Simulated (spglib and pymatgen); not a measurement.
Total pair distribution g(r) of the ideal crystal, all pairs weighted alike, broadened by a Gaussian of σ = 0.08 Å:

```
r (Å) | g(r)
      2.6 |  0.00
      2.7 |  0.02
      2.8 | ### 0.32
      2.9 | ########### 1.24
      3.0 | ######### 1.11
      3.1 | ## 0.23
      3.2 |  0.01
      3.3 | # 0.07
      3.4 | ##### 0.62
      3.5 | ############### 1.73
      3.6 | ######################## 2.79
      3.7 | ############################## 3.53
      3.8 | ######################### 2.90
      3.9 | ################# 1.96
      4.0 | ############# 1.58
      4.1 | ############# 1.49
      4.2 | ############# 1.53
      4.3 | ################ 1.83
      4.4 | ########### 1.32
      4.5 | #### 0.47
      4.6 | ### 0.38
      4.7 | ##### 0.64
      4.8 | ######## 0.90
      4.9 | ########## 1.16
      5.0 | ######### 1.06
      5.1 | ####### 0.82
      5.2 | #### 0.49
      5.3 | ### 0.38
      5.4 | #### 0.42
      5.5 | ##### 0.53
      5.6 | ###### 0.73
      5.7 | ##### 0.56
      5.8 | ##### 0.62
      5.9 | ####### 0.86
      6.0 | ####### 0.81
```

Q: To which candidate does the pair distribution belong?
A. K4Ba2SnBi4, Cm (No. 8), a = 19.7441 Å, b = 11.4984 Å, c = 8.5127 Å, α = γ = 90.00°, β = 91.10°
B. K4Ba2SnP4, Cc (No. 9), a = 10.4597 Å, b = 17.9706 Å, c = 7.8902 Å, α = γ = 90.00°, β = 91.48°
C. KBa3(BiO3)4, Pmm2 (No. 25), a = 6.1741 Å, b = 8.7508 Å, c = 6.2504 Å, α = β = γ = 90.00°

A: A, K4Ba2SnBi4, Cm (No. 8), a = 19.7441 Å, b = 11.4984 Å, c = 8.5127 Å, α = γ = 90.00°, β = 91.10°

Other candidates: K4Ba2SnP4, DFT-relaxed, Materials Project mp-1224114; KBa3(BiO3)4, DFT-relaxed, Materials Project mp-1223500.

Structure: Materials Project mp-1224198, relaxed with DFT. Analysis: spglib and pymatgen, 0.01 Å.
